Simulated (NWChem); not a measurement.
Species: C3H4ClF; SMILES C/C=C(\F)Cl

All runs: NWChem. Pople sets run with spherical d functions. Geometry: optimised at B3LYP/6-31G* (spherical d). Level: M05-2X/6-31G* with COSMO at NWChem's default radii, gas-phase geometry; rows give the dielectric constant.

For dielectric constant 2.0:

```
Item                    Value
----------------------  -----
dipole in solution (D)   2.12
```

Estimate the same quantities for dielectric constant 3.9.


* **dipole in solution (D)**: 2.26
